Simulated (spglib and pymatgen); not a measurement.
# MgRhF₆ structure problem

The cell below is in an arbitrary setting: basis, origin, orientation and order of atoms are not standard.

```xyz
8
Lattice="2.3619 -3.0270 -3.1697 -0.1625 8.4599 -4.2899 2.4062 4.2274 -2.2441" Properties=species:S:1:pos:R:3 pbc="T T T"
F      0.7375     8.8683    -4.9923
F      2.4118    10.2820    -6.8724
F      3.1509     2.4361    -5.1772
F      3.3719     7.7268    -6.2554
F      2.3018    -0.0634    -4.4891
F      2.5229     5.2272    -5.5672
Mg     1.6559     5.3452    -3.7874
Rh     1.6338     1.7179    -4.2502
```

**Question.** What is the symmetry of this crystal? Give space group, standard cell and sites.

**Answer.** Trigonal, point group -3, Pearson symbol hR8; the primitive cell holds 8 atoms. Sites, in one of the equivalent choices of origin:

Space group R-3, hexagonal axes (No. 148); a = b = 4.979 Å, c = 13.561 Å, α = β = 90.00°, γ = 120.00°

```csv
atom,site,symmetry,x,y,z
Mg,3b,-3.,0.0000,0.0000,0.5000
Rh,3a,-3.,0.0000,0.0000,0.0000
F,18f,1,0.0260,0.3248,0.0826
```

The structure is the DFT-relaxed one (GGA, GGA+U or r2SCAN) of Materials Project entry mp-9927. Worked out with spglib and pymatgen to 0.01 Å.
